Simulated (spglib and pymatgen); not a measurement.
Space group R-3m, hexagonal axes (No. 166); a = 4.9756 Å, b = 4.9756 Å, c = 72.6724 Å, α = 90.00°, β = 90.00°, γ = 120.00°

| atom | site | symmetry | x | y | z |
|---|---|---|---|---|---|
| Na | 6c | 3m | 0.0000 | 0.0000 | 0.2577 |
| Na | 6c | 3m | 0.0000 | 0.0000 | 0.4528 |
| Li | 6c | 3m | 0.0000 | 0.0000 | 0.0208 |
| Li | 6c | 3m | 0.0000 | 0.0000 | 0.1775 |
| Li | 6c | 3m | 0.0000 | 0.0000 | 0.2998 |
| Li | 6c | 3m | 0.0000 | 0.0000 | 0.2163 |
| Li | 6c | 3m | 0.0000 | 0.0000 | 0.0588 |
| Sn | 6c | 3m | 0.0000 | 0.0000 | 0.1381 |
| Sn | 6c | 3m | 0.0000 | 0.0000 | 0.3400 |
| Sn | 6c | 3m | 0.0000 | 0.0000 | 0.3801 |
| Sn | 6c | 3m | 0.0000 | 0.0000 | 0.0991 |

Task: Which lines does a powder of this crystal give with neutron radiation (λ = 1.5401 Å)?

Result: Simulated powder pattern, neutron, λ = 1.5401 Å (kinematic, ideal powder, no thermal factors, coherent scattering alone; the 30 strongest lines at most, above 1 %, up to 2θ = 90°):

```
2θ (°)  I/Imax (%)                      hkl
------  ----------  -----------------------
10.94           25                   (0009)
21.17          100               (1 0 -1 4)
21.49           20               (0 1 -1 5)
22.82           64               (0 1 -1 8)
23.98           22              (1 0 -1 10)
25.71           20               (0 0 0 21)
29.40           47              (0 1 -1 17)
36.06           50               (1 1 -2 0)
37.27           39              (1 0 -1 25)
41.65           35              (0 1 -1 29)
42.19           27               (0 2 -2 4)
43.10           19               (2 0 -2 8)
44.82           44              (1 1 -2 21)
47.19           20              (2 0 -2 17)
52.83           21              (0 2 -2 25)
55.68           26              (1 1 -2 33)
56.24           21              (2 0 -2 29)
56.68           33               (2 1 -3 4)
57.42           24               (1 2 -3 8)
60.79           27              (1 2 -3 17)
64.84           19               (3 0 -3 0)
65.64           30              (2 1 -3 25)
65.65           22              (1 1 -2 42)
68.65           31              (1 2 -3 29)
70.97           21  (3 0 -3 21)+(0 3 -3 21)
80.44           21               (1 3 -4 4)
81.17           24              (1 1 -2 54)
82.27           18              (2 2 -4 21)
85.54           22              (2 1 -3 46)
88.32           22              (1 3 -4 25)
```

The structure is the DFT-relaxed one (GGA, GGA+U or r2SCAN) of Materials Project entry mp-570946. By spglib and pymatgen, symprec 0.01 Å.
